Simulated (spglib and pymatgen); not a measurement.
# LaTl₃ in Pm-3m

Space group Pm-3m (No. 221); a = b = c = 4.862 Å, α = β = γ = 90.00°

```json
[
 {"atom": "La", "site": "1a", "symmetry": "m-3m", "x": "0.0000", "y": "0.0000", "z": "0.0000"},
 {"atom": "Tl", "site": "3c", "symmetry": "4/mm.m", "x": "0.0000", "y": "0.5000", "z": "0.5000"}
]
```

The cell is strained by +2 % along [100]; perpendicular directions and fractional coordinates are kept.

Task: Give the symmetry of the changed crystal and its independent sites.

Result: Tetragonal, point group 4/mmm (order 16, from 48), Pearson symbol tP4. Geometry alone; nothing is said of energy. Sites in one of the equivalent settings:

Space group P4/mmm (No. 123); a = 4.8619 Å, b = 4.8619 Å, c = 4.9592 Å, α = 90.00°, β = 90.00°, γ = 90.00°

```tsv
atom	site	symmetry	x	y	z
La	1a	4/mmm	0.0000	0.0000	0.0000
Tl	1c	4/mmm	0.5000	0.5000	0.0000
Tl	2e	mmm.	0.0000	0.5000	0.5000
```

Structure: Materials Project mp-2001, relaxed with DFT. Worked out with spglib and pymatgen to 0.01 Å.
